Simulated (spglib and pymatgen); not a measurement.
```cif
data_B4Co2Mo4
_chemical_formula_sum 'Co2 B4 Mo4'
_space_group_name_H-M_alt 'Immm'
_space_group_IT_number 71
_space_group_name_Hall '-I 2 2'
_cell_length_a 3.15492
_cell_length_b 4.54291
_cell_length_c 7.07994
_cell_angle_alpha 90.000
_cell_angle_beta 90.000
_cell_angle_gamma 90.000
loop_
_atom_site_label
_atom_site_type_symbol
_atom_site_symmetry_multiplicity
_atom_site_Wyckoff_symbol
_atom_site_fract_x
_atom_site_fract_y
_atom_site_fract_z
_atom_site_occupancy
Co1 Co 2 a 0.00000 0.00000 0.00000 1
B1 B 4 h 0.00000 0.20541 0.50000 1
Mo1 Mo 4 j 0.00000 0.50000 0.20064 1
```

Question: Decompose the zone-centre vibrations into irreducible representations and say which are IR or Raman active.

Answer: Point group mmm, 5 atoms in the primitive cell, 15 modes. Γ = 2Ag + B1g + B2g + 2B3g + 3B1u + 3B2u + 3B3u. Acoustic: B1u + B2u + B3u. IR active: 2B1u + 2B2u + 2B3u. Raman active: 2Ag + B1g + B2g + 2B3g. Silent: none. (Labels as in phonopy's character tables, standard setting.)

Question: Which tensor components does the point group allow?

Answer: 
- Point group = mmm
- Centre of inversion = yes
- Chiral (Sohncke) group = no
- Spontaneous polarisation = forbidden
- Dielectric tensor = 3 independent; non-zero ε11, ε22, ε33
- Piezoelectric tensor = all zero
- Elastic tensor = 9 independent; non-zero C11, C12, C13, C22, C23, C33, C44, C55, C66

(Cartesian frame: a along x, b in the xy plane; Voigt indices.)

Coordinates from mp-1069105 of the Materials Project (computed, not measured). Worked out with spglib and pymatgen to 0.01 Å.
